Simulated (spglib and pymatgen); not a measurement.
**NbPd$_{2}$ in Immm**

Space group Immm (No. 71); a = 2.835 Å, b = 3.945 Å, c = 8.441 Å, α = 90.00°, β = 90.00°, γ = 90.00°

```json
[
 {"atom": "Nb", "site": "2a", "symmetry": "mmm", "x": "0.0000", "y": "0.0000", "z": "0.0000"},
 {"atom": "Pd", "site": "4i", "symmetry": "mm2", "x": "0.0000", "y": "0.0000", "z": "0.3334"}
]
```

The cell is strained by -2 % along [100]; perpendicular directions and fractional coordinates are kept.

Task: What space group results, and how do the sites split?

Result: Orthorhombic, point group mmm (order 8, from 8), Pearson symbol oI6. Geometry alone; nothing is said of energy. Sites in one of the equivalent settings:

Space group Immm (No. 71); a = 2.779 Å, b = 3.945 Å, c = 8.441 Å, α = β = γ = 90.00°

```json
[
 {"atom": "Nb", "site": "2a", "symmetry": "mmm", "x": "0.0000", "y": "0.0000", "z": "0.0000"},
 {"atom": "Pd", "site": "4i", "symmetry": "mm2", "x": "0.0000", "y": "0.0000", "z": "0.3334"}
]
```

The structure is the DFT-relaxed one (GGA, GGA+U or r2SCAN) of Materials Project entry mp-1018151. Worked out with spglib and pymatgen to 0.01 Å.
